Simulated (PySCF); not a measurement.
Gas-phase reaction: H3SiSiCl3 = 2 SiCl + HCl + 2 H

Method: PySCF energies (xtb for GFN2) plus ideal-gas RRHO corrections (1 bar). † marks an energy on the PBE0/def2-TZVP geometry and frequencies; other levels use their own. MP2 and CCSD(T) freeze the core. Open shells (unrestricted): SiCl (multiplicity 2, electronic degeneracy 4), H (multiplicity 2); the rest are closed-shell singlets. GFN2 has no spin-polarisation term. Spin-orbit splitting is ignored; it lowers the true energy and changes the entropy of SiCl. H3SiSiCl3: computed as isolated molecules; such fragments, hydroxides, amides, oligomers or adducts are transient or little studied in the gas. MP2 isn't extrapolated to the basis-set limit; its ΔH°(298 K) is 1041.6 kJ in def2-SVP and 1089.3 kJ in def2-TZVPP. CCSD(T) isn't extrapolated to the basis-set limit. The harmonic model lacks anharmonicity and excited electronic states, which grow with temperature; levels with a mode under 35 cm⁻¹ are left out. Internal rotation in H3SiSiCl3 is treated as a harmonic vibration of one conformer, which makes the entropy rough.

ΔH° and ΔS° at 298 K: BLYP/def2-TZVP† 996 kJ, 517 J/K; CCSD(T)/def2-SVP† 1024 kJ, 517 J/K; GFN2-xTB 1162 kJ, 501 J/K; M06-2X/def2-TZVP† 1077 kJ, 517 J/K; MP2/def2-TZVPP† 1089 kJ, 517 J/K; PBE/def2-SVP 1049 kJ, 516 J/K.

Task: With the heat capacities included, give log10 K (1 bar) at 500, 800, 1200, 2000, 2500 K from BLYP/def2-TZVP†, CCSD(T)/def2-SVP†, GFN2-xTB, M06-2X/def2-TZVP†, MP2/def2-TZVPP†, PBE/def2-SVP.

Result: 
```json
[
 {"T (K)": "500", "BLYP/def2-TZVP†": "-76.9", "CCSD(T)/def2-SVP†": "-79.9", "GFN2-xTB": "-95.1", "M06-2X/def2-TZVP†": "-85.4", "MP2/def2-TZVPP†": "-86.7", "PBE/def2-SVP": "-82.6"},
 {"T (K)": "800", "BLYP/def2-TZVP†": "-37.8", "CCSD(T)/def2-SVP†": "-39.7", "GFN2-xTB": "-49.6", "M06-2X/def2-TZVP†": "-43.2", "MP2/def2-TZVPP†": "-44.0", "PBE/def2-SVP": "-41.4"},
 {"T (K)": "1200", "BLYP/def2-TZVP†": "-16.2", "CCSD(T)/def2-SVP†": "-17.5", "GFN2-xTB": "-24.4", "M06-2X/def2-TZVP†": "-19.8", "MP2/def2-TZVPP†": "-20.3", "PBE/def2-SVP": "-18.6"},
 {"T (K)": "2000", "BLYP/def2-TZVP†": "0.9", "CCSD(T)/def2-SVP†": "0.1", "GFN2-xTB": "-4.4", "M06-2X/def2-TZVP†": "-1.2", "MP2/def2-TZVPP†": "-1.6", "PBE/def2-SVP": "-0.6"},
 {"T (K)": "2500", "BLYP/def2-TZVP†": "5.9", "CCSD(T)/def2-SVP†": "5.3", "GFN2-xTB": "1.5", "M06-2X/def2-TZVP†": "4.2", "MP2/def2-TZVPP†": "4.0", "PBE/def2-SVP": "4.7"}
]
```
